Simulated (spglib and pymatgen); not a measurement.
Space group Cmcm (No. 63); a = 9.872 Å, b = 8.066 Å, c = 10.371 Å, α = β = γ = 90.00°

```json
[
 {"atom": "Y", "site": "4c", "symmetry": "m2m", "x": "0.0000", "y": "0.6253", "z": "0.2500"},
 {"atom": "Y", "site": "8e", "symmetry": "2..", "x": "0.2031", "y": "0.0000", "z": "0.0000"},
 {"atom": "In", "site": "4c", "symmetry": "m2m", "x": "0.0000", "y": "0.0093", "z": "0.2500"},
 {"atom": "In", "site": "8f", "symmetry": "m..", "x": "0.0000", "y": "0.3094", "z": "0.0462"},
 {"atom": "In", "site": "8g", "symmetry": "..m", "x": "0.2156", "y": "0.2925", "z": "0.2500"}
]
```

### Question
How many optical modes are there at Γ, of which symmetry, and which show in IR and Raman spectra?

### Answer
Point group mmm, 16 atoms in the primitive cell, 48 modes. Γ = 7Ag + 7B1g + 4B2g + 6B3g + 3Au + 7B1u + 8B2u + 6B3u. Acoustic: B1u + B2u + B3u. IR active: 6B1u + 7B2u + 5B3u. Raman active: 7Ag + 7B1g + 4B2g + 6B3g. Silent: 3Au. (Labels as in phonopy's character tables, standard setting.)

Coordinates from mp-1105835 of the Materials Project (computed, not measured). (spglib and pymatgen; tolerance 0.01 Å.)
